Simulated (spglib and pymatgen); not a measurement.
Y3Rh: orthorhombic, a = 7.1552 Å, b = 9.5939 Å, c = 6.3600 Å, α = 90.00°, β = 90.00°, γ = 90.00°.

Question: Compute d for (2 0 -1) and (3 1 -1) and their interplanar angle.

Answer: d(2 0 -1) = 3.118 Å, d(3 1 -1) = 2.175 Å, angle between normals 15.7°; both lie in the zone [1 -1 2].

Question: Give the spacings of the planes (2 1 -1) and (321) and the angle between them.

Answer: d(2 1 -1) = 2.965 Å, d(321) = 2.025 Å, angle between normals 46.7°; both lie in the zone [3 -5 1].

Question: Compute d for (3 -1 -2) and (3 3 -2) and their interplanar angle.

Answer: d(3 -1 -2) = 1.871 Å, d(3 3 -2) = 1.639 Å, angle between normals 42.1°; both lie in the zone [203].

Coordinates from mp-1207780 of the Materials Project (computed, not measured). Analysis: spglib and pymatgen, 0.01 Å.
